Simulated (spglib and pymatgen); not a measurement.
Space group R3, hexagonal axes (No. 146); a = b = 5.6304 Å, c = 14.1467 Å, α = β = 90.00°, γ = 120.00°

| atom | site | symmetry | x | y | z |
|---|---|---|---|---|---|
| Mg | 3a | 3. | 0.0000 | 0.0000 | 0.2138 |
| Ti | 3a | 3. | 0.0000 | 0.0000 | 0.7150 |
| Bi | 3a | 3. | 0.0000 | 0.0000 | 0.4967 |
| Bi | 3a | 3. | 0.0000 | 0.0000 | 0.9895 |
| O | 9b | 1 | 0.3302 | 0.2322 | 0.1107 |
| O | 9b | 1 | 0.0968 | 0.3621 | 0.2799 |

Which lines does a powder of this crystal give with Cu Kα radiation (λ = 1.54184 Å)?

Simulated powder pattern, Cu Kα, λ = 1.54184 Å (kinematic, ideal powder, no thermal factors, no anomalous dispersion; the 30 strongest lines at most, above 1 %, up to 2θ = 90°):

```
2θ (°)  I/Imax (%)                       hkl
------  ----------  ------------------------
19.25          2.0                (1 0 -1 1)
22.14          100                (0 1 -1 2)
31.24           84                (1 0 -1 4)
31.79           78                (1 1 -2 0)
36.72          1.1                (0 1 -1 5)
37.20          1.7    (1 1 -2 3)+(2 -1 -1 3)
38.17           10                    (0006)
39.08           36                (2 0 -2 2)
45.17           38                (0 2 -2 4)
50.49           35    (1 1 -2 6)+(2 -1 -1 6)
51.22           24    (3 -2 -1 2)+(1 2 -3 2)
55.26           16                (0 1 -1 8)
56.29           35    (2 1 -3 4)+(3 -1 -2 4)
56.63           20                (3 0 -3 0)
65.17          8.0                (2 0 -2 8)
66.42           12                (2 2 -4 0)
69.14          8.7               (1 0 -1 10)
70.35           12     (0 3 -3 6)+(3 0 -3 6)
70.95          9.3    (4 -1 -3 2)+(3 1 -4 2)
74.34           13    (1 2 -3 8)+(3 -2 -1 8)
75.22           14    (4 -3 -1 4)+(1 3 -4 4)
78.11          4.5               (0 2 -2 10)
79.27          8.9    (4 -2 -2 6)+(2 2 -4 6)
79.84          4.1                (0 4 -4 2)
83.97          5.6                (4 0 -4 4)
86.78          9.5  (3 -1 -2 10)+(2 1 -3 10)
88.49          7.0    (2 3 -5 2)+(5 -3 -2 2)
```

Structure: Materials Project mp-1222010, relaxed with DFT. Analysis: spglib and pymatgen, 0.01 Å.
